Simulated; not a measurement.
**Predicting one run from its neighbours: the energy of slabs against their depth, the (100) slab of BaZrO3 (cut from a parent of space group no. 221; 15 atoms in the cell)**

```yaml
crystal:
  lattice:
    - [4.21095, 0.00000, 0.00000]
    - [0.00000, 4.21095, 0.00000]
    - [0.00000, 0.00000, 24.52739]
  atoms:
    - { symbol: Ba, position: [0.00000, 0.00000, 0.37124] }
    - { symbol: Zr, position: [0.50000, 0.50000, 0.28540] }
    - { symbol: O, position: [0.00000, 0.50000, 0.28540] }
    - { symbol: O, position: [0.50000, 0.50000, 0.37124] }
    - { symbol: O, position: [0.50000, 0.00000, 0.28540] }
    - { symbol: Ba, position: [0.00000, 0.00000, 0.54292] }
    - { symbol: Zr, position: [0.50000, 0.50000, 0.45708] }
    - { symbol: O, position: [0.00000, 0.50000, 0.45708] }
    - { symbol: O, position: [0.50000, 0.50000, 0.54292] }
    - { symbol: O, position: [0.50000, 0.00000, 0.45708] }
    - { symbol: Ba, position: [0.00000, 0.00000, 0.71461] }
    - { symbol: Zr, position: [0.50000, 0.50000, 0.62876] }
    - { symbol: O, position: [0.00000, 0.50000, 0.62876] }
    - { symbol: O, position: [0.50000, 0.50000, 0.71461] }
    - { symbol: O, position: [0.50000, 0.00000, 0.62876] }
```
(The smallest cell of the table.)

Computed with PBE (plane waves, PAW).

Base settings: basis.ecutwfc = 30.9 Ry; kpoints.mp_grid.grid = 5 5 1; hamiltonian.xc = pbe; hamiltonian.pseudopotentials = {kind: paw} (the program's default PAW files); scf.occupations.method = fermi_dirac; scf.occupations.width = 0.0037 Ry.

The starting cell has typed, rounded lattice constants, without a prior relaxation at this level. The slab is cut from that crystal, and its faces are unrelaxed. Its lattice was rescaled by up to half a per cent. Spin polarisation is off, though cut faces can carry moments; a gap of a slab can lie between surface states. The two faces of this cut differ, and no dipole correction was used. Forces in the cell shown exceed 1 eV/Å.

Deep slabs follow E = 2Aγ + N·e, so a straight line through E against N gives the surface energy without a separate bulk run; a round N·e is taken off to keep the numbers short. The area A is 17.732 Å².

| atoms N | E − N·(-2368.871 eV) (eV) |
|---|---|
| 15 | 1.3482 |
| 20 | 1.0154 |
| 25 | 0.6819 |
| 30 | ? |
| 35 | 0.0144 |

Fit the line to the 4 rows given and predict the withheld one.

Means: x̄ = 23.750, ȳ = 0.76497. Σ(x − x̄)(y − ȳ) = -14.59 and Σ(x − x̄)² = 218.8, so b = -0.06670 and a = ȳ − b·x̄ = 2.3491; γ = a/2A = 1.061 J/m² (unrelaxed, mean of the two faces) and e = -2368.9377 eV per atom. The largest residual of the fitted rows is 0.00040. At x = 30 the line gives 0.3481 eV. The run gave 0.3479 eV, a miss of 0.0002 eV. The table is a window of a longer ladder. The rows were chosen because the form fits them, the withheld one included, so this shows the method and is no test of the form.

Left out of this page: 1 run of the series outside the window shown, repeating another row's setting, or not comparable.

Keys are those of the program.
